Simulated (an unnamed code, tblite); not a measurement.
Bond stretch in C₁₀H₁₂Mo, singlet. The Mo1–H23 bond (Mo1 also carries C, C, C, C, C, C, C, C, C, C, H; H23 carries nothing else) is pulled apart rigidly from the PBE0/def2-SVP, def2 effective core potentials past Kr optimised geometry.

- GFN2-xTB, 300 K electronic temperature (tblite)
- UKS-PBE0 = unrestricted PBE0/def2-SVP, def2 effective core potentials past Kr (unnamed code)

Energies relative to the lowest point of each curve near equilibrium, in eV; the last columns give the difference from UKS-PBE0:

```tsv
R / Å	GFN2-xTB	UKS-PBE0	GFN2-xTB − UKS-PBE0
1.38	0.477	0.959	-0.483
1.48	0.083	0.361	-0.279
1.59	0.000	0.059	-0.059
1.64	0.031	0.010	0.021
1.68	0.075	0.000	0.075
1.71	0.118	0.007	0.110
1.78	0.240	0.065	0.174
1.89	0.475	0.241	0.234
2.01	0.757	0.506	0.252
2.24	1.268	1.100	0.168
2.44	1.699	1.621	0.078
2.74	2.257	2.284	-0.027
3.09	2.788	2.697	0.090
3.55	3.296	2.923	0.373
4.12	3.682	2.999	0.683
4.81	3.903	3.018	0.885
```

GFN2-xTB is furthest from UKS-PBE0 at 4.81 (0.885 eV, above); its mean absolute difference over the points is 0.249 eV.

The unrestricted determinant behind UKS-PBE0 is spin-contaminated at 2.74 to 4.81 Å (<S²> up to 1.0, against 0.00 for a pure singlet).
